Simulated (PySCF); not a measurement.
Gas-phase reaction: InH₂Cl + NH₃ + 4 Cl → InCl₃.NH₃ + 2 HCl

Method: PySCF energies plus ideal-gas RRHO corrections (1 bar). † marks an energy on the PBE0/def2-TZVP geometry and frequencies; other levels use their own. MP2 freezes the core. Open shells (unrestricted): Cl (multiplicity 2, electronic degeneracy 6); the rest are closed-shell singlets. Spin-orbit splitting is ignored; it lowers the true energy and changes the entropy of Cl. In: scalar-relativistic def2 core potential, no spin-orbit coupling. Adducts (InCl₃.NH₃) have no counterpoise correction, and HF, PBE, BLYP, B3LYP and PBE0 lack dispersion. InH₂Cl, InCl₃.NH₃: computed as isolated molecules; such fragments, hydroxides, amides, oligomers or adducts are transient or little studied in the gas. MP2 isn't extrapolated to the basis-set limit; its ΔH°(298 K) is -1135.4 kJ in def2-SVP and -1196.0 kJ in def2-TZVPP. The harmonic model lacks anharmonicity and excited electronic states, which grow with temperature; levels with a mode under 35 cm⁻¹ are left out. Soft modes under 120 cm⁻¹ make the harmonic entropy rough for InCl₃.NH₃.

ΔH° and ΔS° at 298 K: MP2/def2-TZVPP† -1196 kJ, -360 J/K; PBE/def2-SVP -1172 kJ, -359 J/K; PBE/def2-TZVP† -1157 kJ, -360 J/K; PBE0/def2-TZVP -1143 kJ, -360 J/K.

Q: With the heat capacities included, give log10 K (1 bar) at 800, 1200, 1400, 1600, 1800 K from MP2/def2-TZVPP†, PBE/def2-SVP, PBE/def2-TZVP†, PBE0/def2-TZVP.

A: 
| T (K) | MP2/def2-TZVPP† | PBE/def2-SVP | PBE/def2-TZVP† | PBE0/def2-TZVP |
|---|---|---|---|---|
| 800 | 59.4 | 57.9 | 56.8 | 55.9 |
| 1200 | 33.4 | 32.4 | 31.7 | 31.1 |
| 1400 | 26.0 | 25.1 | 24.5 | 24.0 |
| 1600 | 20.4 | 19.7 | 19.1 | 18.7 |
| 1800 | 16.1 | 15.5 | 15.0 | 14.6 |
